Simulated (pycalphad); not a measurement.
## Phase fractions of Li-67.77Al (wt.%)

Computed with pycalphad from the COST 507 light-alloy database (1999), at 1 atm. The database dates from 1999; later assessments differ in places, in temperatures and in the compounds included. Amounts are mole fractions of atoms.

```csv
T (°C),liquid,ALLI,AL2LI3,AL4LI9
677,1.000,-,-,-
627,0.783,0.217,-,-
577,(withheld),(withheld),-,-
527,0.439,0.561,-,-
477,0.230,-,0.770,-
427,0.195,-,0.805,-
377,0.172,-,0.828,-
327,-,-,0.469,0.531
277,-,-,0.469,0.531
227,-,-,0.469,0.531
177,-,-,0.469,0.531
127,-,-,0.469,0.531
77,-,-,0.469,0.531
```

Problem. Some entries are withheld; supply them.

Solution. 
- 577, liquid: 0.559
- 577, ALLI: 0.441

Database names, with the compositions (at.%) that they take in these runs: ALLI: Li 54 Al 45; AL2LI3: Li 60 Al 40; AL4LI9: Li 69 Al 31.
